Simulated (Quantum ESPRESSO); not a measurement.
Density of states of InN (F-43m, 2 atoms in the cell).

```xyz
2
Lattice="-2.5640 0.0000 2.5640 0.0000 2.5640 2.5640 -2.5640 2.5640 0.0000" Properties=species:S:1:pos:R:3 pbc="T T T"
In     0.0000     0.0000     0.0000
N     -1.2820     1.2820     1.2820
```

Computed with PBE, SSSP 1.1.2 efficiency (PBE) pseudopotentials (plane waves; Quantum ESPRESSO).

SCF settings: ecutwfc = 55 Ry; ecutrho = 440 Ry; occupations = smearing; smearing = gaussian; degauss = 0.0099958 Ry; potentials = {In: In.pbe-dn-rrkjus_psl.0.2.2.UPF, N: N.pbe-n-radius_5.UPF}; K_POINTS = automatic 9 9 9 0 0 0; conv_thr = 1e-10 Ry. Keys of the DOS step: nscf.calculation = nscf; nscf.verbosity = high; nscf.occupations = tetrahedra_opt; nscf.nbnd = 16; nscf.startingwfc = random; nscf.diago_thr_init = 1e-06; nscf.diagonalization = cg; nscf.K_POINTS = automatic 18 18 18 0 0 0; dos.x.fildos = dos.dat; dos.x.Emin = -15 eV; dos.x.Emax = 30 eV; dos.x.DeltaE = 0.1 eV.

The starting cell comes from a database of computed structures (which also holds hypothetical and non-ambient phases and stackings), without a prior relaxation at this level. Its lattice was rescaled by a random factor within 2.5 % of one. The run gives no clean gap (levels at the Fermi energy touch, overlap or are partly filled at this smearing), which alone does not show that the compound is a metal.

Total DOS (both spins), as means of the tabulated values in each energy bin; the zero is the program's Fermi level or highest filled level, and the curve is cut to this window:

(E (eV), states/eV/cell): (-7.80, 0.00); (-7.40, 0.00); (-7.00, 0.00); (-6.60, 0.00); (-6.20, 0.00); (-5.80, 0.00); (-5.40, 0.08); (-5.00, 0.61); (-4.60, 2.18); (-4.20, 0.75); (-3.80, 0.42); (-3.40, 0.28); (-3.00, 0.51); (-2.60, 1.22); (-2.20, 1.28); (-1.80, 1.76); (-1.40, 1.79); (-1.00, 1.85); (-0.60, 1.51); (-0.20, 0.61); (0.20, 0.00); (0.60, 0.02); (1.00, 0.05); (1.40, 0.09); (1.80, 0.14); (2.20, 0.21); (2.60, 0.34)

Around zero the curve holds about 0.0 states/eV/cell.
